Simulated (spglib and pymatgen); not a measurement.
# Cs$_{2}$TlCl$_{5}$ structure problem

Space group Pnma (No. 62); a = 9.4184 Å, b = 7.5297 Å, c = 15.0714 Å, α = 90.00°, β = 90.00°, γ = 90.00°

```
atom  site  symmetry       x       y       z
----  ----  --------  ------  ------  ------
Cs      4c       .m.  0.0316  0.7500  0.2026
Cs      4c       .m.  0.1757  0.2500  0.4216
Tl      4c       .m.  0.1875  0.2500  0.0700
Cl      4a        -1  0.0000  0.0000  0.0000
Cl      8d         1  0.1573  0.0069  0.6238
Cl      4c       .m.  0.2026  0.7500  0.4151
Cl      4c       .m.  0.0251  0.2500  0.2020
```

Task: Treat the ions as point charges Cs +1, Tl +3, Cl -1: what are the Madelung potentials and the lattice sum per formula unit?

Result: Ewald energy -62.96 eV per Cs2TlCl5 (-6075 kJ/mol). Potentials: Cs (4c at 0.032, 0.750, 0.203) -7.77 V, Cs (4c at 0.176, 0.250, 0.422) -7.51 V, Tl (4c) -21.95 V, Cl (4a) 10.86 V, Cl (8d) 8.27 V, Cl (4c at 0.203, 0.750, 0.415) 8.62 V, Cl (4c at 0.025, 0.250, 0.202) 8.78 V (zero of potential: the cell average). This is the point-charge term alone, without repulsion, polarisation or covalency.

The structure is the DFT-relaxed one (GGA, GGA+U or r2SCAN) of Materials Project entry mp-541696. Analysis: spglib and pymatgen, 0.01 Å.
